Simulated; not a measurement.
DFT, PBE, plane waves, the program's default PAW files: Cu(111) slab of 4 layers, 1x1, C adatom, atoms displaced (Cu4C), unrelaxed, 5 atoms. Basis and mesh were picked for this test and aren't claimed converged.

- cell = 2.56, 2.56, 17.86 Å; 90, 90, 60°
- distance to the nearest atom = 2.08 to 2.56 Å
- task = single point
- k mesh = 10×10×1
- hamiltonian.xc = pbe
- kind of files = paw
- scf.occupations.method = fermi_dirac
- scf.occupations.width = 0.1 eV
- scf.initial_density.chi_scale = 0.1
- output.forces = true
- binding of workers (--pin) = off
- k-point pools (--kpoint-pools) = 1
- memory maximum (--max-ram) = 8GiB
- accuracy = medium (default)
- basis.precision = auto (default)
- basis.xc_grid = 2 (default)
- scf.eigensolver.kind = auto (default)
- scf.convergence.dr2_threshold = 1e-07 (default)
- scf.lower_state_search = light (default)
- k-points after symmetry = 52
- bands at the start = 46
- electrons = 80
- plane waves at Γ = 2009
- cutoff (eV) = 420
- FFT grid = 18×18×120
- symmetry operations = 1

Settings of this run: scf.mixing.algorithm = broyden, scf.mixing.preconditioner = kerker, scf.algorithm = auto; 4 threads.

```
iteration  dr2 (eV)     Hψ
---------  --------  -----
1            9.05e2  11235
2            1.68e2   8309
3            6.19e2   9518
4            2.32e1   8469
5            3.25e1   5363
6            2.14e1   4087
7            8.24e0   4914
8            4.81e0   3470
9            2.15e0   4447
10          6.03e-1   4148
11           1.19e0   4228
12          7.58e-1   3221
13           4.69e0   5988
14           2.61e0   4241
…                 …      …
25          7.50e-3   2893
26          1.93e-2   3744
27          6.73e-3   3668
28          5.94e-3   2726
29          3.01e-3   3365
30          1.39e-3   3809
31          1.03e-3   2506
32          6.73e-4   3648
…                 …      …
42          1.43e-5   3506
43          1.04e-6   3221
44          6.95e-7   3557
45          2.58e-6   4108
46          4.97e-7   4121
47          1.32e-7   3431
48          5.66e-7   9913
49          9.44e-8  10186
```

It converged after 49 SCF iterations.

**Question.** Which change of one setting makes this cycle converge in far fewer steps?

**Answer.** This is not unique; one that fits is scf.mixing.preconditioner = auto (default) (20 SCF iterations) or scf.mixing.preconditioner = none (21 SCF iterations) or scf.mixing.q_tf = 0.5 1/Å (21 SCF iterations), all else kept. The other changes of this size gave: scf.mixing.q_tf = 1.5 1/Å (30); scf.mixing.algorithm = auto (default) (49). With more settings changed, the fewest of all runs of this system: scf.mixing.algorithm = auto (default), scf.mixing.preconditioner = auto (default), scf.algorithm = direct_min (11). In that run the program took: scf.mixing.preconditioner LDOS, scf.eigensolver.kind band_cg, --slots 4. The first change moves the result by: energy under 0.001 meV/atom, forces (largest component) 0.20 meV/Å. Counts are of single runs.

Keys are those of the program.
